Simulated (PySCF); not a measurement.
ClO3Re (SMILES [O]=[Re](=[O])(=[O])[Cl]), singlet, at a GFN2-xTB geometry (such geometries of metal compounds can be far from the true shape) (core potentials on Re), with bond 2-1 at 2.2 times its length; PBE0/def2-SVP (PySCF).

Here is a job for PySCF.
```python
from pyscf import gto, scf, dft

mol = gto.Mole()
mol.atom = '''
    Re    0.168127   -0.013475   -0.119101
    O     2.349645    2.800738    0.721012
    O     0.904925   -1.467002    0.212262
    O    -0.329928    0.062255   -1.703911
    Cl   -1.558074    0.124877    1.103743
'''
mol.basis = 'def2-svp'
mol.ecp = {'Re': 'def2-svp'}
mol.charge = 0
mol.spin = 0
mol.verbose = 4
mol.build()

mf = dft.RKS(mol)
mf.xc = 'pbe0'
mf.kernel()
mo_i, mo_e, stable_i, stable_e = mf.stability(internal=True, external=True, return_status=True, nroots=6, tol=1e-6)
print('internally stable:', stable_i, ' externally stable:', stable_e)
if not stable_e:
    umf = mf.to_uhf() if not hasattr(mf, 'xc') else mf.to_uks()
    umf.scf_summary = {}
    umf.kernel(umf.make_rdm1(mo_e, umf.mo_occ))
```

Output, abridged:

```
PySCF version 2.14.0

[INPUT] verbose = 4
[INPUT] num. atoms = 5
[INPUT] num. electrons = 56
[INPUT] charge = 0
[INPUT] spin (= nelec alpha-beta = 2S) = 0
[INPUT] symmetry False subgroup None
[INPUT] Mole.unit = angstrom
[INPUT] Symbol           X                Y                Z      unit          X                Y                Z       unit  Magmom
[...]
nuclear repulsion = 246.762103260796
number of shells = 38
number of NR pGTOs = 165
number of NR cGTOs = 92
basis = def2-svp
ecp = {'Re': 'def2-svp'}

******** <class 'pyscf.dft.rks.RKS'> ********
method = RKS
initial guess = minao
damping factor = 0
level_shift factor = 0
DIIS = <class 'pyscf.scf.diis.CDIIS'>
diis_start_cycle = 1
diis_space = 8
diis_damp = 0
SCF conv_tol = 1e-09
SCF conv_tol_grad = None
SCF max_cycles = 50
direct_scf = True
direct_scf_tol = 1e-13
XC library pyscf.dft.libxc version 7.1.2
    S. Lehtola, C. Steigemann, M. J. T. Oliveira, and M. A. L. Marques,  SoftwareX 7, 1–5 (2018)
XC functionals = pbe0
    C. Adamo and V. Barone,  J. Chem. Phys. 110, 6158 (1999)
    M. Ernzerhof and G. E. Scuseria,  J. Chem. Phys. 110, 5029 (1999)
radial grids:
    Treutler-Ahlrichs [JCP 102, 346 (1995); DOI:10.1063/1.469408] (M4) radial grids

becke partition: Becke, JCP 88, 2547 (1988); DOI:10.1063/1.454033
pruning grids: <function nwchem_prune>
grids dens level: 3
symmetrized grids: False
atomic radii adjust function: <function treutler_atomic_radii_adjust>
small_rho_cutoff = 0
Set gradient conv threshold to 3.16228e-05
Initial guess from minao.
tot grids = 85440
init E= -750.998285384313
cycle= 1 E= -761.658471559371  delta_E= -10.7  |g|= 2.19  |ddm|= 7.96
cycle= 2 E= -742.088670248518  delta_E= 19.6  |g|= 4.82  |ddm|=  8.6
cycle= 3 E= -761.697771355571  delta_E= -19.6  |g|= 1.98  |ddm|=  8.3
cycle= 4 E= -756.356116464037  delta_E= 5.34  |g|= 2.77  |ddm|= 4.45
cycle= 5 E= -761.716742574215  delta_E= -5.36  |g|= 1.94  |ddm|= 4.44
cycle= 6 E= -761.612434993055  delta_E= 0.104  |g|= 2.09  |ddm|= 0.282
cycle= 7 E= -761.560111711726  delta_E= 0.0523  |g|= 2.15  |ddm|= 0.259
cycle= 8 E= -761.734341363896  delta_E= -0.174  |g|= 1.97  |ddm|= 0.531
cycle= 9 E= -755.463168865881  delta_E= 6.27  |g|= 2.56  |ddm|= 4.55
cycle= 10 E= -755.607514063712  delta_E= -0.144  |g|=  2.5  |ddm|= 0.429
cycle= 11 E= -755.6637592389  delta_E= -0.0562  |g|= 2.49  |ddm|= 0.164
cycle= 12 E= -761.410050496468  delta_E= -5.75  |g|= 2.29  |ddm|= 4.58
cycle= 13 E= -755.581278558498  delta_E= 5.83  |g|= 2.56  |ddm|= 4.58
cycle= 14 E= -761.139310019182  delta_E= -5.56  |g|= 2.49  |ddm|= 4.65
cycle= 15 E= -761.29857204756  delta_E= -0.159  |g|= 2.36  |ddm|= 0.225
cycle= 16 E= -761.488531634015  delta_E= -0.19  |g|= 2.21  |ddm|= 0.731
cycle= 17 E= -760.379207096525  delta_E= 1.11  |g|= 2.57  |ddm|=  3.9
cycle= 18 E= -760.730189127052  delta_E= -0.351  |g|= 2.22  |ddm|= 0.412
cycle= 19 E= -763.169567945263  delta_E= -2.44  |g|= 0.402  |ddm|=  2.5
cycle= 20 E= -763.138918237066  delta_E= 0.0306  |g|= 0.472  |ddm|= 0.635
cycle= 21 E= -763.166091567582  delta_E= -0.0272  |g|= 0.465  |ddm|= 1.28
cycle= 22 E= -763.221836895984  delta_E= -0.0557  |g|= 0.121  |ddm|= 0.786
cycle= 23 E= -763.228608778095  delta_E= -0.00677  |g|= 0.0435  |ddm|= 0.242
cycle= 24 E= -763.229297517584  delta_E= -0.000689  |g|= 0.0142  |ddm|= 0.0663
cycle= 25 E= -763.229736543958  delta_E= -0.000439  |g|= 0.0138  |ddm|= 0.0615
cycle= 26 E= -763.230209720023  delta_E= -0.000473  |g|= 0.0133  |ddm|= 0.0725
cycle= 27 E= -763.230967725406  delta_E= -0.000758  |g|= 0.00889  |ddm|= 0.11
cycle= 28 E= -763.232109707985  delta_E= -0.00114  |g|= 0.00772  |ddm|= 0.198
cycle= 29 E= -763.232660491766  delta_E= -0.000551  |g|= 0.0123  |ddm|= 0.117
cycle= 30 E= -763.23330042895  delta_E= -0.00064  |g|= 0.00988  |ddm|= 0.137
cycle= 31 E= -763.234239922661  delta_E= -0.000939  |g|= 0.0105  |ddm|= 0.263
cycle= 32 E= -763.234532805275  delta_E= -0.000293  |g|= 0.00775  |ddm|= 0.0975
[...]
SCF not converged.
<class 'pyscf.dft.rks.RKS'> wavefunction is stable in the internal stability analysis
<class 'pyscf.dft.rks.RKS'> wavefunction has an real -> complex instability
<class 'pyscf.dft.rks.RKS'> wavefunction has an RHF/RKS -> UHF/UKS instability
internally stable: True  externally stable: False
[...]
cycle= 3 E= -763.301949555899  delta_E= -0.0155  |g|= 0.0245  |ddm|= 0.149
cycle= 4 E= -763.302365566598  delta_E= -0.000416  |g|= 0.0185  |ddm|= 0.0493
cycle= 5 E= -763.302720560605  delta_E= -0.000355  |g|= 0.0116  |ddm|= 0.0495
cycle= 6 E= -763.302781682753  delta_E= -6.11e-05  |g|= 0.00345  |ddm|= 0.0104
cycle= 7 E= -763.302813471972  delta_E= -3.18e-05  |g|= 0.00211  |ddm|= 0.0148
cycle= 8 E= -763.3028397398  delta_E= -2.63e-05  |g|= 0.00179  |ddm|= 0.0133
cycle= 9 E= -763.302872585307  delta_E= -3.28e-05  |g|= 0.00174  |ddm|= 0.0173
cycle= 10 E= -763.302925465089  delta_E= -5.29e-05  |g|= 0.00166  |ddm|= 0.0286
cycle= 11 E= -763.303162198139  delta_E= -0.000237  |g|= 0.00203  |ddm|= 0.163
cycle= 12 E= -763.303166454751  delta_E= -4.26e-06  |g|= 0.00119  |ddm|= 0.00353
cycle= 13 E= -763.303199475695  delta_E= -3.3e-05  |g|= 0.00127  |ddm|= 0.0314
cycle= 14 E= -763.303226739147  delta_E= -2.73e-05  |g|= 0.000988  |ddm|= 0.0406
cycle= 15 E= -763.303213723691  delta_E= 1.3e-05  |g|= 0.0018  |ddm|= 0.0341
cycle= 16 E= -763.303217375853  delta_E= -3.65e-06  |g|= 0.00167  |ddm|= 0.0053
cycle= 17 E= -763.303228961634  delta_E= -1.16e-05  |g|= 0.00147  |ddm|= 0.00998
cycle= 18 E= -763.303228268816  delta_E= 6.93e-07  |g|= 0.00143  |ddm|= 0.00178
cycle= 19 E= -763.303260225461  delta_E= -3.2e-05  |g|= 0.000888  |ddm|= 0.0407
cycle= 20 E= -763.303280536496  delta_E= -2.03e-05  |g|= 0.000844  |ddm|= 0.0152
cycle= 21 E= -763.303360784122  delta_E= -8.02e-05  |g|= 0.000904  |ddm|= 0.0719
cycle= 22 E= -763.303344682084  delta_E= 1.61e-05  |g|= 0.000748  |ddm|= 0.0166
cycle= 23 E= -763.303385507091  delta_E= -4.08e-05  |g|= 0.00107  |ddm|= 0.0485
cycle= 24 E= -763.303384888995  delta_E= 6.18e-07  |g|= 0.000657  |ddm|= 0.00544
cycle= 25 E= -763.303401053319  delta_E= -1.62e-05  |g|= 0.000628  |ddm|= 0.0228
cycle= 26 E= -763.303429842902  delta_E= -2.88e-05  |g|= 0.00204  |ddm|= 0.0561
cycle= 27 E= -763.303433445814  delta_E= -3.6e-06  |g|= 0.00104  |ddm|= 0.0201
cycle= 28 E= -763.303447180727  delta_E= -1.37e-05  |g|= 0.000534  |ddm|= 0.0303
cycle= 29 E= -763.303450167093  delta_E= -2.99e-06  |g|= 0.000445  |ddm|= 0.00658
cycle= 30 E= -763.303452919919  delta_E= -2.75e-06  |g|= 0.000397  |ddm|= 0.00611
cycle= 31 E= -763.303461540479  delta_E= -8.62e-06  |g|= 0.000365  |ddm|= 0.0218
cycle= 32 E= -763.303468140283  delta_E= -6.6e-06  |g|= 0.000342  |ddm|= 0.0192
cycle= 33 E= -763.303474497381  delta_E= -6.36e-06  |g|= 0.000312  |ddm|= 0.0205
cycle= 34 E= -763.303477310268  delta_E= -2.81e-06  |g|= 0.000327  |ddm|= 0.012
cycle= 35 E= -763.303480685764  delta_E= -3.38e-06  |g|= 0.000285  |ddm|= 0.00848
cycle= 36 E= -763.303485954068  delta_E= -5.27e-06  |g|= 0.000264  |ddm|= 0.0195
cycle= 37 E= -763.303490034689  delta_E= -4.08e-06  |g|= 0.000245  |ddm|= 0.0164
cycle= 38 E= -763.303492469264  delta_E= -2.43e-06  |g|= 0.000204  |ddm|= 0.0157
cycle= 39 E= -763.30349341276  delta_E= -9.43e-07  |g|= 0.0002  |ddm|= 0.0102
cycle= 40 E= -763.303493534125  delta_E= -1.21e-07  |g|= 0.0001  |ddm|= 0.00239
cycle= 41 E= -763.303493567348  delta_E= -3.32e-08  |g|= 7.97e-05  |ddm|= 0.0019
cycle= 42 E= -763.303493658856  delta_E= -9.15e-08  |g|= 7.55e-05  |ddm|= 0.00332
cycle= 43 E= -763.303493682581  delta_E= -2.37e-08  |g|= 5.26e-05  |ddm|= 0.00214
cycle= 44 E= -763.303493662308  delta_E= 2.03e-08  |g|= 4.34e-05  |ddm|= 0.00253
cycle= 45 E= -763.303493683464  delta_E= -2.12e-08  |g|= 3.33e-05  |ddm|= 0.00102
cycle= 46 E= -763.303493696136  delta_E= -1.27e-08  |g|= 2.69e-05  |ddm|= 0.00108
cycle= 47 E= -763.303493701753  delta_E= -5.62e-09  |g|= 2.61e-05  |ddm|= 0.000593
cycle= 48 E= -763.303493705627  delta_E= -3.87e-09  |g|= 2.58e-05  |ddm|= 0.000126
cycle= 49 E= -763.30349371146  delta_E= -5.83e-09  |g|= 2.57e-05  |ddm|= 0.000184
cycle= 50 E= -763.303493723369  delta_E= -1.19e-08  |g|= 2.54e-05  |ddm|= 0.00036
SCF not converged.
SCF energy = -763.303493723369 after 50 cycles  <S^2> = 1.1408829  2S+1 = 2.358714
```

Convergence was not reached.
